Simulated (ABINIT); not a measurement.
# AlAs (F-43m): G0W0 with ABINIT, start to end, part 2 of 3

Wanted: ground state, empty states, screening and self-energy for AlAs (F-43m).

ABINIT 10.8.3; LDA and many-body steps on it, plane waves. Known limits of the many-body steps: not at the basis limit; no spin-orbit coupling; coarse k mesh.

So far. Step 2 (Ground state): The gap is indirect, with the least direct gap 0.49 eV higher.

## 3. Bands along the symmetry lines

Level of this step: DFT, LDA, plane waves, norm-conserving pseudopotentials (ABINIT).

The cheap functional maps the bands first; the places of the edges decide which points the dearer methods must see.

Input file run.abi:

```
acell 3*1.0 Angstrom
rprim 
  0.000000000000 2.830400000000 2.830400000000
  2.830400000000 0.000000000000 2.830400000000
  2.830400000000 2.830400000000 -0.000000000000
ntypat 2
znucl 13 33
natom 2
typat 1 2
xred 
  0.000000000000 0.000000000000 0.000000000000
  0.250000000000 0.250000000000 0.250000000000
pp_dirpath "pseudos"
pseudos "Al.upf, As.upf"
ecut 44
iscf -2
irdden 1
kptopt 0
nkpt 50
kpt 
  0.00000000 0.00000000 0.00000000
  -0.06250000 -0.06250000 0.00000000
  -0.12500000 -0.12500000 0.00000000
  -0.18750000 -0.18750000 0.00000000
  -0.25000000 -0.25000000 0.00000000
  -0.31250000 -0.31250000 0.00000000
  -0.37500000 -0.37500000 0.00000000
  -0.43750000 -0.43750000 0.00000000
  -0.50000000 -0.50000000 0.00000000
  -0.48437500 -0.48437500 0.03125000
  -0.46875000 -0.46875000 0.06250000
  -0.45312500 -0.45312500 0.09375000
  -0.43750000 -0.43750000 0.12500000
  -0.42187500 -0.42187500 0.15625000
  -0.40625000 -0.40625000 0.18750000
  -0.39062500 -0.39062500 0.21875000
  -0.37500000 -0.37500000 0.25000000
  -0.37500000 0.00000000 0.37500000
  -0.32812500 0.00000000 0.32812500
  -0.28125000 0.00000000 0.28125000
  -0.23437500 0.00000000 0.23437500
  -0.18750000 0.00000000 0.18750000
  -0.14062500 0.00000000 0.14062500
  -0.09375000 0.00000000 0.09375000
  -0.04687500 0.00000000 0.04687500
  0.00000000 0.00000000 0.00000000
  0.00000000 0.00000000 0.06250000
  0.00000000 0.00000000 0.12500000
  0.00000000 0.00000000 0.18750000
  0.00000000 0.00000000 0.25000000
  0.00000000 0.00000000 0.31250000
  0.00000000 0.00000000 0.37500000
  0.00000000 0.00000000 0.43750000
  -0.00000000 -0.00000000 0.50000000
  -0.06250000 -0.03125000 0.46875000
  -0.12500000 -0.06250000 0.43750000
  -0.18750000 -0.09375000 0.40625000
  -0.25000000 -0.12500000 0.37500000
  -0.31250000 -0.15625000 0.34375000
  -0.37500000 -0.18750000 0.31250000
  -0.43750000 -0.21875000 0.28125000
  -0.50000000 -0.25000000 0.25000000
  -0.50000000 -0.28125000 0.21875000
  -0.50000000 -0.31250000 0.18750000
  -0.50000000 -0.34375000 0.15625000
  -0.50000000 -0.37500000 0.12500000
  -0.50000000 -0.40625000 0.09375000
  -0.50000000 -0.43750000 0.06250000
  -0.50000000 -0.46875000 0.03125000
  -0.50000000 -0.50000000 0.00000000
istwfk *1
nband 23
nbdbuf 5
tolwfr 1e-07
nstep 50
prtwf 0
prtvol 0
indata_prefix "in"
outdata_prefix "out"
tmpdata_prefix "tmp"
```

Command:

```sh
$ OMP_NUM_THREADS=1 mpirun -n 4 abinit run.abi > log
```

Numbers of over 12 decimals in the logs are rounded to 6 here.

The program printed:

```text
.Version 10.8.3 of ABINIT. v10.8.2 released Aug 2026.

 Symmetries : space group F-4 3 m (#216); Bravais cF (face-center cubic)
[... echo of the input left out ...]
== DATASET  1 ==================================================================
-   mpi_nproc: 4, omp_nthreads: 1 (-1 if OMP is not activated)

--- !DatasetInfo
iteration_state: {dtset: 1, }
dimensions: {natom: 2, nkpt: 50, mband: 23, nsppol: 1, nspinor: 1, nspden: 1, mpw: 4314, }
cutoff_energies: {ecut:  44.0, pawecutdg:  -1.0, }
electrons: {nelect:   2.60000000E+01, charge:   0.00000000E+00, occopt:   1.00000000E+00, tsmear:   1.00000000E-02, }

 Real(R)+Recip(G) space primitive vectors, cartesian coordinates (Bohr,Bohr^-1):
 R(1)=  0.0000000  5.3486808  5.3486808  G(1)= -0.0934810  0.0934810  0.0934810
 R(2)=  5.3486808  0.0000000  5.3486808  G(2)=  0.0934810 -0.0934810  0.0934810
 R(3)=  5.3486808  5.3486808  0.0000000  G(3)=  0.0934810  0.0934810 -0.0934810
 Unit cell volume ucvol=  3.0603426E+02 bohr^3
 Angles (23,13,12)=  6.00000000E+01  6.00000000E+01  6.00000000E+01 degrees

 getcut: wavevector=  0.0000  0.0000  0.0000  ngfft=  48  48  48
         ecut(hartree)=     44.000   => boxcut(ratio)=   2.12514

--- Pseudopotential description ------------------------------------------------
- Al Generated using ONCVPSP code by D. R. Hamann
- 13.00000   3.00000  180309                  znucl, zion, pspdat
12 -1012 2 -1 1854                            pspcod,pspxc,lmax,lloc,mmax
     nproj     2     2     2
  pspatm : epsatm=    0.57439143
         --- l  ekb(1:nproj) -->
             0    5.725870    0.726131
             1    6.190420    0.914022
             2   -4.229503   -0.925599
 pspatm: atomic psp has been read  and splines computed

- As Generated using ONCVPSP code by D. R. Hamann
- 33.00000  23.00000  180309                  znucl, zion, pspdat
12 -1012 2 -1 1326                            pspcod,pspxc,lmax,lloc,mmax
     nproj     2     2     2
  pspatm : epsatm=   24.70505022
         --- l  ekb(1:nproj) -->
[...]
pspatm: atomic psp has been read  and splines computed

--------------------------------------------------------------------------------

================================================================================
 prteigrs : about to open file out_EIG
 Non-SCF case, kpt    1 (  0.00000  0.00000  0.00000), residuals and eigenvalues=
  3.23E-08  8.71E-09  2.23E-08  5.51E-08  4.86E-08  6.10E-08  9.01E-08  2.46E-08
  2.36E-08  3.48E-08  2.34E-08  3.45E-08  4.11E-08  4.85E-08  2.04E-08  3.31E-08
  1.00E-07  7.51E-08  4.19E-08  8.33E-08  2.01E-08  3.13E-08  8.91E-08
 -6.5650E+00 -4.5028E+00 -4.5028E+00 -4.5028E+00 -1.1032E+00 -1.1032E+00
 -1.1032E+00 -1.1028E+00 -1.1028E+00 -2.7255E-01  1.6556E-01  1.6556E-01
  1.6556E-01  2.3293E-01  3.2201E-01  3.2201E-01  3.2201E-01  4.8256E-01
  4.9944E-01  4.9944E-01  5.8253E-01  5.8253E-01  5.8253E-01
[...]
5.0956E-01  5.2381E-01  6.0037E-01  6.0037E-01  6.2167E-01
[...]
Non-SCF case, kpt   49 ( -0.50000 -0.46875  0.03125), residuals and eigenvalues=
[...]
6.2508E-01  6.2601E-01  6.5866E-01  6.6210E-01  6.8663E-01
 Non-SCF case, kpt   50 ( -0.50000 -0.50000  0.00000), residuals and eigenvalues=
[...]
-1.1032E+00 -1.1028E+00 -1.1027E+00 -2.0114E-01 -3.4538E-02  8.5664E-02
  8.5664E-02  2.1503E-01  2.4667E-01  5.4025E-01  5.4025E-01  5.9008E-01
  6.3029E-01  6.3029E-01  6.4491E-01  6.5180E-01  6.8061E-01

--- !ResultsGS
iteration_state: {dtset: 1, }
comment   : Summary of ground state results
lattice_vectors:
- [  0.0000000,   5.3486808,   5.3486808, ]
- [  5.3486808,   0.0000000,   5.3486808, ]
- [  5.3486808,   5.3486808,  -0.0000000, ]
lattice_lengths: [   7.56418,    7.56418,    7.56418, ]
lattice_angles: [ 60.000,  60.000,  60.000, ] # degrees, (23, 13, 12)
lattice_volume:   3.0603426E+02
convergence: {deltae:  0.000E+00, res2:  0.000E+00, residm:  9.996E-08, diffor:  0.000E+00, }
etotal    :  -3.10714259E+02
entropy   :   0.00000000E+00
fermie    :   1.65555703E-01
cartesian_stress_tensor: null
pressure_GPa: null
xred      :
- [  0.0000E+00,   0.0000E+00,   0.0000E+00, Al]
- [  2.5000E-01,   2.5000E-01,   2.5000E-01, As]
cartesian_forces: null
force_length_stats: {min: null, max: null, mean: null, }

 Integrated electronic density in atomic spheres:
 ------------------------------------------------
 Atom  Sphere_radius  Integrated_density
[...]
================================================================================

 ----iterations are completed or convergence reached----

 Mean square residual over all n,k,spin=   49.509E-09; max=  99.961E-09
 reduced coordinates (array xred) for    2 atoms
       0.000000000000      0.000000000000      0.000000000000
       0.250000000000      0.250000000000      0.250000000000

 cartesian coordinates (angstrom) at end:
    1      0.000000     0.000000     0.000000
    2      1.415200     1.415200     1.415200
 length scales=  1.889726125908  1.889726125908  1.889726125908 bohr
              =  1.000000000000  1.000000000000  1.000000000000 angstroms
 prteigrs : about to open file out_EIG
 Eigenvalues (hartree) for nkpt=  50  k points:
 kpt#   1, nband= 23, wtk=  1.00000, kpt=  0.0000  0.0000  0.0000 (reduced coord)
[...]
kpt#   2, nband= 23, wtk=  1.00000, kpt= -0.0625 -0.0625  0.0000 (reduced coord)
[...]
kpt#   3, nband= 23, wtk=  1.00000, kpt= -0.1250 -0.1250  0.0000 (reduced coord)
[...]
kpt#  49, nband= 23, wtk=  1.00000, kpt= -0.5000 -0.4687  0.0313 (reduced coord)
[...]
0.53923    0.57942    0.62508    0.62601    0.65866    0.66210    0.68663
 kpt#  50, nband= 23, wtk=  1.00000, kpt= -0.5000 -0.5000  0.0000 (reduced coord)
  -6.56497   -4.50276   -4.50276   -4.50276   -1.10326   -1.10316   -1.10316   -1.10282
  -1.10275   -0.20114   -0.03454    0.08566    0.08566    0.21503    0.24667    0.54025
   0.54025    0.59008    0.63029    0.63029    0.64491    0.65180    0.68061

== END DATASET(S) ==============================================================
================================================================================

 -outvars: echo values of variables after computation  --------
            nband          23
             nkpt          50
          spgroup         216
 [... the other variables as echoed above ...]

 Calculation completed.
```

It took 17 s on 4 MPI ranks of Arm Neoverse V2, shared host; peak memory 0.34 GiB; 69 s of CPU time.

Numbers from this step:

```
gap                        : 1.346 eV
k of the valence top       : 0, 0, 0
k of the conduction bottom : -0.5, -0.5, 0
least direct gap           : 1.833 eV
```

The gap is 1.346 eV, as in the run before at this level.

The electronic bands at the labelled points (eV, zero at the top of the highest filled band):

| point | band 10 | band 11 | band 12 | band 13 | band 14 | band 15 | band 16 | band 17 |
| --- | --- | --- | --- | --- | --- | --- | --- | --- |
| Γ | -11.92 | 0.00 | 0.00 | 0.00 | 1.83 | 4.26 | 4.26 | 4.26 |
| halfway | -11.15 | -3.26 | -1.34 | -1.34 | 2.51 | 3.68 | 6.79 | 6.79 |
| X | -9.98 | -5.45 | -2.17 | -2.17 | 1.35 | 2.21 | 10.20 | 10.20 |
| halfway | -9.97 | -5.37 | -2.73 | -2.08 | 1.71 | 2.95 | 9.44 | 9.45 |
| U | -10.01 | -5.19 | -3.43 | -1.80 | 2.15 | 4.90 | 8.11 | 8.20 |
| jump to K | -10.01 | -5.19 | -3.43 | -1.80 | 2.15 | 4.90 | 8.11 | 8.20 |
| halfway | -11.09 | -3.72 | -2.01 | -0.46 | 3.60 | 4.87 | 5.14 | 5.83 |
| Γ | -11.92 | 0.00 | 0.00 | 0.00 | 1.83 | 4.26 | 4.26 | 4.26 |
| halfway | -11.35 | -3.42 | -0.48 | -0.48 | 2.48 | 4.88 | 4.88 | 6.32 |
| L | -10.52 | -5.59 | -0.82 | -0.82 | 2.01 | 4.65 | 4.65 | 7.59 |
| halfway | -10.26 | -5.28 | -2.71 | -1.55 | 3.59 | 4.17 | 6.62 | 7.57 |
| W | -9.95 | -5.10 | -3.20 | -2.84 | 4.26 | 5.57 | 5.62 | 5.99 |
| halfway | -9.96 | -5.30 | -2.70 | -2.55 | 2.42 | 3.32 | 8.03 | 8.77 |
| X | -9.98 | -5.45 | -2.17 | -2.17 | 1.35 | 2.21 | 10.20 | 10.20 |

The electronic bands as a text plot (rows in eV, shown from -8.0 to 6.8 only):

```
    6.5 |    +++           +++              +         ++++ ++
    5.9 |    +              +++++++                  +   +++
    5.3 |  ++                 +++  ++      +        +    +++
    4.6 | +              ++     ++++++   +++++++++++   ++   +
    4.0 |++  +                     ++++++           ++++++++
    3.4 |  ++ ++        +     +++++                  ++     ++
    2.8 |    ++++++    +   +++     ++    +++        +         ++
    2.2 | +     ++ ++++  ++          +  +   ++++++++         ++ +
    1.6 |+        +++++++             ++                       ++
    0.9 |
    0.3 |
   -0.3 |****                   *************
   -0.9 |    *              ****   ***       ********
   -1.5 |  ** ****        **     ****    **         ***
   -2.1 |    *    ********      *                    * **     ***
   -2.8 |              **     ** **        *          *  ******
   -3.4 |     **         *****              *          *****
   -4.0 |       **              *            **
   -4.6 |         *         ****
   -5.2 |          *********                   **   *************
   -5.8 |                                        ***
   -6.5 |
   -7.1 |
   -7.7 |
         Γ           X  U|K            Γ         L        W     X
```

## 4. Empty states on the mesh, 4×4×4 mesh, 191 bands

The sums over transitions need many empty states on a uniform mesh; this step solves for them.

Input file run.abi:

```
acell 3*1.0 Angstrom
rprim 
  0.000000000000 2.830400000000 2.830400000000
  2.830400000000 0.000000000000 2.830400000000
  2.830400000000 2.830400000000 -0.000000000000
ntypat 2
znucl 13 33
natom 2
typat 1 2
xred 
  0.000000000000 0.000000000000 0.000000000000
  0.250000000000 0.250000000000 0.250000000000
pp_dirpath "pseudos"
pseudos "Al.upf, As.upf"
ecut 44
ngkpt 4 4 4
nshiftk 1
shiftk 0 0 0
kptopt 1
chksymbreak 0
irdden 1
istwfk *1
nband 191
prtvol 0
optdriver 6
gwr_task "HDIAGO"
paral_kgb 0
occopt 1
indata_prefix "in"
outdata_prefix "out"
tmpdata_prefix "tmp"
```

The program printed:

```text
[banner, memory and clock lines left out]
.Version 10.8.3 of ABINIT. v10.8.2 released Aug 2026.

 Symmetries : space group F-4 3 m (#216); Bravais cF (face-center cubic)
[... echo of the input left out ...]
== DATASET  1 ==================================================================
-   mpi_nproc: 4, omp_nthreads: 1 (-1 if OMP is not activated)

--- !DatasetInfo
iteration_state: {dtset: 1, }
dimensions: {natom: 2, nkpt: 8, mband: 191, nsppol: 1, nspinor: 1, nspden: 1, mpw: 4314, }
cutoff_energies: {ecut:  44.0, pawecutdg:  -1.0, }
electrons: {nelect:   2.60000000E+01, charge:   0.00000000E+00, occopt:   1.00000000E+00, tsmear:   1.00000000E-02, }

.Using double precision arithmetic; gwpc =  8

- Reading GS density from: in_DEN

--- Pseudopotential description ------------------------------------------------
- Al Generated using ONCVPSP code by D. R. Hamann
- 13.00000   3.00000  180309                  znucl, zion, pspdat
12 -1012 2 -1 1854                            pspcod,pspxc,lmax,lloc,mmax
     nproj     2     2     2
  pspatm : epsatm=    0.57439143
         --- l  ekb(1:nproj) -->
             0    5.725870    0.726131
             1    6.190420    0.914022
             2   -4.229503   -0.925599
 pspatm: atomic psp has been read  and splines computed

- As Generated using ONCVPSP code by D. R. Hamann
- 33.00000  23.00000  180309                  znucl, zion, pspdat
12 -1012 2 -1 1326                            pspcod,pspxc,lmax,lloc,mmax
     nproj     2     2     2
  pspatm : epsatm=   24.70505022
         --- l  ekb(1:nproj) -->
             0    4.065557   -2.237212
             1   -6.627970   -2.087645
             2  -10.058836   -4.332574
 pspatm: atomic psp has been read  and splines computed

   6.57265483E+02                                ecore*ucvol(ha*bohr**3)

 Total charge density [el/Bohr^3]
)     Maximum=    7.0823E+00  at reduced coord.    0.2083    0.2708    0.3125
)     Minimum=    1.3975E-03  at reduced coord.    0.0000    0.0000    0.0000
   Integrated=    2.6000E+01

 === KS gaps after direct diagonalization ===
 Indirect band gap semiconductor
 Fundamental gap:     1.346 (eV)
   VBM:     4.505 (eV) at k: [ 0.0000E+00,  0.0000E+00,  0.0000E+00]
   CBM:     5.851 (eV) at k: [ 5.0000E-01,  5.0000E-01,  0.0000E+00]
 Direct gap:         1.833 (eV) at k: [ 0.0000E+00,  0.0000E+00,  0.0000E+00]

== END DATASET(S) ==============================================================

 -outvars: echo values of variables after computation  --------
           etotal      0.0000000000E+00
            nband         191
             nkpt           8
          spgroup         216
 [... the other variables as echoed above ...]

 Calculation completed.
```

It took 1.8 min on 4 MPI ranks; peak memory 4.2 GiB.

Numbers from this step:

| Item | Value |
| --- | --- |
| gap | 1.346 eV |
| k of the valence top | 0, 0, 0 |
| k of the conduction bottom | 0.5, 0.5, 0 |
| least direct gap | 1.833 eV |
| k points computed | 8 |
| lowest point of the top converged band, above the valence top | 128.2954 eV |

On this mesh the gap is 1.346 eV.

## 5. Screening, 4×4×4 mesh, 183 bands, screening to 264 eV

The RPA dielectric matrix is built and inverted for each q.

This step: RPA screening on LDA, plane waves, norm-conserving pseudopotentials.

run.abi, as its differences from that of step 4:

```diff
@@ -20,10 +20,11 @@
 chksymbreak 0
-irdden 1
 istwfk *1
-nband 191
-prtvol 0
-optdriver 6
-gwr_task "HDIAGO"
-paral_kgb 0
 occopt 1
+irdwfk 1
+optdriver 3
+nband 183
+ecuteps 9.7
+inclvkb 2
+awtr 1
+symchi 1
 indata_prefix "in"
```

The program printed:

```text
.Version 10.8.3 of ABINIT. v10.8.2 released Aug 2026.

 Symmetries : space group F-4 3 m (#216); Bravais cF (face-center cubic)
[... echo of the input left out ...]
== DATASET  1 ==================================================================
-   mpi_nproc: 4, omp_nthreads: 1 (-1 if OMP is not activated)

--- !DatasetInfo
iteration_state: {dtset: 1, }
dimensions: {natom: 2, nkpt: 8, mband: 183, nsppol: 1, nspinor: 1, nspden: 1, mpw: 4314, }
cutoff_energies: {ecut:  44.0, pawecutdg:  -1.0, }
electrons: {nelect:   2.60000000E+01, charge:   0.00000000E+00, occopt:   1.00000000E+00, tsmear:   1.00000000E-02, }

 SCREENING: Calculation of the susceptibility and dielectric matrices

 Based on a program developped by R.W. Godby, V. Olevano, G. Onida, and L. Reining.
 Incorporated in ABINIT by V. Olevano, G.-M. Rignanese, and M. Torrent.
.Using double precision arithmetic ; gwpc =  8

[... cell and pseudopotentials left out ...]
--------------------------------------------------------------------------------

 ==== K-mesh for the wavefunctions ====
 Number of points in the irreducible wedge :     8
[... list of points left out ...]
 Together with 24 symmetry operations and time-reversal symmetry
 yields    64 points in the full Brillouin Zone.

 ==== Q-mesh for the screening function ====
 Number of points in the irreducible wedge :     8
[... list of points left out ...]
 Together with 24 symmetry operations and time-reversal symmetry
 yields    64 points in the full Brillouin Zone.

 setmesh: FFT mesh size selected  =    36x   36x   36
          total number of points  =        46656

 vcoul_init : cutoff-mode = AUXILIARY_FUNCTION
 q-points for optical limit:   1
     1)      0.000010    0.000020    0.000030

- screening: taking advantage of time-reversal symmetry
- Maximum band index for partially occupied states nbvw = 13
- Remaining bands to be divided among processors   nbcw = 170
- Number of bands treated by each node ~42

 Number of electrons calculated from density =   26.0000; Expected =   26.0000
 average of density, n =  0.084958
 r_s =    1.4111
 omega_plasma =   28.1162 [eV]

 calculating chi0 at frequencies [eV] :
  1    0.000000E+00    0.000000E+00
  2    0.000000E+00    2.811624E+01

--------------------------------------------------------------------------------
  q-point number  1        q = ( 0.000000, 0.000000, 0.000000) [r.l.u.]
--------------------------------------------------------------------------------
[... chi0 elements left out ...]
 For q-point:  0.000010 0.000020 0.000030
  dielectric constant =  15.7724
  dielectric constant without local fields =  17.6345

  Average fulfillment of the sum rule on Im[epsilon] for q-point    1 :     54.16  [%]
[... wings left out ...]
  q-point number  2        q = ( 0.250000, 0.000000, 0.000000) [r.l.u.]
--------------------------------------------------------------------------------
[... chi0 elements left out ...]
  Average fulfillment of the sum rule on Im[epsilon] for q-point    2 :     60.03  [%]

 [... 6 further q-points ...]
```

Elapsed: 2.1 min, on 4 MPI ranks; peak memory 1.8 GiB.

This step gave:

```
ε∞ with local fields, on this mesh, along the program's q direction : 15.77
the same without local fields                                       : 17.63
plasma frequency                                                    : 28.12 eV
plane waves in the screening matrix                                 : 459
```

Local fields lower ε∞ by 11 %. On a Γ-centred mesh this coarse the value itself is usually too large, while a short band sum pulls it down.

(Part 2 of 3 ends here.)

[Paths, hosts, dates, memory and timing lines, banners, echoed tables and standing remarks are left out of the program output.]

[Logs are printed without paths, hosts, clocks, repeated set-up lines and the standing remarks that a program may print on its own settings, such as how far it seeks lower states.]

[Runs of the session that timed out or met a known fault of the program may be left out.]

[Hosts, paths, dates, database ids (printed as entryN), source tags and the programs' standing remarks are cut or masked in the printed files.]

[G0W0 gaps are taken among the corrected bands and points alone; a level outside them can change the order at an edge.]

[Where the unnamed code stands beside ABINIT at settings called matched, ABINIT's density can come from a denser mesh and the files from another edition; pairs whose starting gaps differed by over 0.03 eV were left out, so agreement reads better than it is.]
